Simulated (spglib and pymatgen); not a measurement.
## Y₂Sn₅Rh₃ structure problem

Space group Cmc2₁ (No. 36); a = 4.4200 Å, b = 26.4322 Å, c = 7.2151 Å, α = β = γ = 90.00°

```json
[
 {"atom": "Y", "site": "4a", "symmetry": "m..", "x": "0.0000", "y": "0.5240", "z": "0.2382"},
 {"atom": "Y", "site": "4a", "symmetry": "m..", "x": "0.0000", "y": "0.1719", "z": "0.7567"},
 {"atom": "Sn", "site": "4a", "symmetry": "m..", "x": "0.0000", "y": "0.7052", "z": "0.0496"},
 {"atom": "Sn", "site": "4a", "symmetry": "m..", "x": "0.0000", "y": "0.4036", "z": "0.1123"},
 {"atom": "Sn", "site": "4a", "symmetry": "m..", "x": "0.0000", "y": "0.0475", "z": "0.9008"},
 {"atom": "Sn", "site": "4a", "symmetry": "m..", "x": "0.0000", "y": "0.7103", "z": "0.4779"},
 {"atom": "Sn", "site": "4a", "symmetry": "m..", "x": "0.0000", "y": "0.1197", "z": "0.2311"},
 {"atom": "Rh", "site": "4a", "symmetry": "m..", "x": "0.0000", "y": "0.3937", "z": "0.4832"},
 {"atom": "Rh", "site": "4a", "symmetry": "m..", "x": "0.0000", "y": "0.2222", "z": "0.2646"},
 {"atom": "Rh", "site": "4a", "symmetry": "m..", "x": "0.0000", "y": "0.0504", "z": "0.5175"}
]
```

Problem. List the spots of the zero-order Laue zone for the beam along [001].

Solution. one of each Friedel pair, out to 0.54 1/Å (kinematic intensities, thin crystal, no double diffraction; above 0.5 % of the strongest):

```json
[
 {"hkl": "060", "g (1/Å)": "0.227", "d (Å)": "4.405", "I (%)": "2.7"},
 {"hkl": "080", "g (1/Å)": "0.303", "d (Å)": "3.304", "I (%)": "2.2"},
 {"hkl": "170", "g (1/Å)": "0.348", "d (Å)": "2.871", "I (%)": "1.2"},
 {"hkl": "1 -7 0", "g (1/Å)": "0.348", "d (Å)": "2.871", "I (%)": "1.2"},
 {"hkl": "0 10 0", "g (1/Å)": "0.378", "d (Å)": "2.643", "I (%)": "6.1"},
 {"hkl": "190", "g (1/Å)": "0.409", "d (Å)": "2.446", "I (%)": "20"},
 {"hkl": "1 -9 0", "g (1/Å)": "0.409", "d (Å)": "2.446", "I (%)": "20"},
 {"hkl": "200", "g (1/Å)": "0.452", "d (Å)": "2.210", "I (%)": "100"},
 {"hkl": "0 12 0", "g (1/Å)": "0.454", "d (Å)": "2.203", "I (%)": "18"},
 {"hkl": "1 11 0", "g (1/Å)": "0.474", "d (Å)": "2.111", "I (%)": "12"},
 {"hkl": "1 -11 0", "g (1/Å)": "0.474", "d (Å)": "2.111", "I (%)": "12"},
 {"hkl": "260", "g (1/Å)": "0.506", "d (Å)": "1.975", "I (%)": "1.5"},
 {"hkl": "2 -6 0", "g (1/Å)": "0.506", "d (Å)": "1.975", "I (%)": "1.5"},
 {"hkl": "0 14 0", "g (1/Å)": "0.530", "d (Å)": "1.888", "I (%)": "1.9"},
 {"hkl": "280", "g (1/Å)": "0.544", "d (Å)": "1.837", "I (%)": "0.8"},
 {"hkl": "2 -8 0", "g (1/Å)": "0.544", "d (Å)": "1.837", "I (%)": "0.8"}
]
```

Coordinates from mp-30864 of the Materials Project (computed, not measured). (spglib and pymatgen; tolerance 0.01 Å.)
